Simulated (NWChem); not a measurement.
Species: CH₇BOSi; SMILES OB(C)[SiH3]

```xyz
11

B      0.1028    -0.5311    -0.0028
C     -1.1624    -1.4796     0.0004
H     -1.8132    -1.2616     0.8586
H     -0.9211    -2.5527     0.0287
H     -1.7802    -1.3010    -0.8909
O      1.3729    -1.0229    -0.0013
H      1.3909    -1.9954     0.0062
Si    -0.0524     1.5084    -0.0030
H      1.2589     2.2029    -0.1390
H     -0.6861     1.9861     1.2638
H     -0.9337     1.9811    -1.1134
```
Atoms are numbered in this order, from 1.

Results from NWChem. Pople sets run with spherical d functions. STO-3G and 3-21G are far too small for this property and stand as cheap habits. The geometry was optimised at B3LYP/6-31G* (spherical d). GIAO values for the isolated, static molecule; σ is the absolute isotropic shielding, δ = σ(reference) − σ with the isolated reference molecule computed at the same levels (11B: boron trifluoride, 13C: tetramethylsilane, 1H: tetramethylsilane, 17O: water, 29Si: tetramethylsilane).

For level Hartree-Fock/6-31G*:

```yaml
"δ B1 (ppm)": 50.0
"δ H3 (rotor mean) (ppm)": 0.58
"δ O6 (ppm)": 160.2
"δ H7 (ppm)": 5.55
"δ Si8 (ppm)": -75.6
"δ H9 (rotor mean) (ppm)": 3.64
```

**Question.** What are these values for level Hartree-Fock/STO-3G?

**Answer.** The δ B1 (ppm) comes out as 57.0. The δ H3 (rotor mean) (ppm) is 0.69, the δ O6 (ppm) is 103.6 and the δ H7 (ppm) is 5.17. The δ Si8 (ppm) comes out as -87.3. The δ H9 (rotor mean) (ppm) is 1.34.
